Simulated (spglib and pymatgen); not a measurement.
```cif
data_Cl4Cu4Se8
_chemical_formula_sum 'Cu4 Se8 Cl4'
_space_group_name_H-M_alt 'P21/c'
_space_group_IT_number 14
_space_group_name_Hall '-P 2ybc'
_cell_length_a 7.70752
_cell_length_b 4.87355
_cell_length_c 11.59757
_cell_angle_alpha 90.000
_cell_angle_beta 114.812
_cell_angle_gamma 90.000
loop_
_atom_site_label
_atom_site_type_symbol
_atom_site_symmetry_multiplicity
_atom_site_Wyckoff_symbol
_atom_site_fract_x
_atom_site_fract_y
_atom_site_fract_z
_atom_site_occupancy
Cu1 Cu 4 e 0.17641 0.36166 0.24760 1
Se1 Se 4 e 0.30193 0.02962 0.15499 1
Se2 Se 4 e 0.58093 0.19235 0.15766 1
Cl1 Cl 4 e 0.08585 0.10989 0.38084 1
```

Task: How many optical modes are there at Γ, of which symmetry, and which show in IR and Raman spectra?

Result: Point group 2/m, 16 atoms in the primitive cell, 48 modes. Γ = 12Ag + 12Bg + 12Au + 12Bu. Acoustic: Au + 2Bu. IR active: 11Au + 10Bu. Raman active: 12Ag + 12Bg. Silent: none. (Labels as in phonopy's character tables, standard setting.)

Structure: Materials Project mp-31038, relaxed with DFT. Worked out with spglib and pymatgen to 0.01 Å.
